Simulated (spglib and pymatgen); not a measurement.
A powder of Cs₂ICl₆F is cubic.

Simulated powder pattern, Mo Kα, λ = 0.71073 Å (kinematic, ideal powder, no thermal factors, no anomalous dispersion; the 18 strongest lines at most, above 1 %, up to 2θ = 45°):

```csv
2θ (°),I/Imax (%)
6.61,27
10.81,100
12.68,12
13.25,41
15.31,73
18.78,49
19.93,7.5
21.72,53
24.32,25
25.52,17
26.68,19
28.86,30
30.90,8.9
32.83,14
34.66,25
38.09,18
39.70,16
42.79,8.5
```

Assign Miller indices and find the cell.

Centring F, a = b = c = 10.672 Å, α = β = γ = 90.00°. Lines: 6.61° (111), 10.81° (220), 12.68° (311), 13.25° (222), 15.31° (400), 18.78° (422), 19.93° (511)+(333), 21.72° (440), 24.32° (620), 25.52° (622), 26.68° (444), 28.86° (642), 30.90° (800), 32.83° (822)+(660), 34.66° (840), 38.09° (844), 39.70° (862)+(10 2 0), 42.79° (10 4 2). The structure behind the pattern has space group Fm-3m (No. 225); the lines alone need not fix it.

Structure: Materials Project mp-989516, relaxed with DFT. (spglib and pymatgen; tolerance 0.01 Å.)
